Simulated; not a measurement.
Band structure of a sheet of CaClF (6 atoms in the cell).

```yaml
crystal:
  lattice:
    - [3.91722, 0.00000, 0.00000]
    - [0.00000, 3.91722, 0.00000]
    - [0.00000, 0.00000, 18.83843]
  atoms:
    - { symbol: Ca, position: [0.50000, 0.00000, 0.57545] }
    - { symbol: Ca, position: [0.00000, 0.50000, 0.42455] }
    - { symbol: Cl, position: [0.50000, 0.00000, 0.37158] }
    - { symbol: Cl, position: [0.00000, 0.50000, 0.62842] }
    - { symbol: F, position: [0.00000, 0.00000, 0.50000] }
    - { symbol: F, position: [0.50000, 0.50000, 0.50000] }
```

Computed with LDA (PW92), default PAW files made with PBE (plane waves).

Settings: kpoints.mp_grid.grid = 6 6 1; hamiltonian.xc = lda; hamiltonian.pseudopotentials = {kind: paw} (the program's default PAW files); scf.occupations.method = cold; scf.occupations.width = 0.05 eV; kpoints.band_path.path = [[0.5, 0.5, 0.0], [0.0, 0.0, 0.0], [0.0, 0.5, 0.0], [0.5, 0.5, 0.0]]; kpoints.band_path.npoints = 6.

The starting cell was generated: these elements placed on a structure prototype, without a prior relaxation; it need not be a known phase or ordering of this composition.

### Question
Predict the gap along the standard path and the places of the band edges.

### Answer
The gap along the path is 5.45 eV, from a point between M and Γ to Γ; the smallest direct gap on it is 5.53 eV.

Levels in eV from the top of the valence band on the path, bands 21 to 28:
```
point     21     22     23     24    25    26    27    28
-----  -----  -----  -----  -----  ----  ----  ----  ----
M      -1.12  -1.12  -0.10  -0.10  6.87  6.87  7.46  7.46
Γ      -0.42  -0.34  -0.34  -0.08  5.45  5.56  5.89  6.51
X      -0.47  -0.47  -0.09  -0.09  6.42  6.42  6.55  6.55
```

Keys are those of the program.
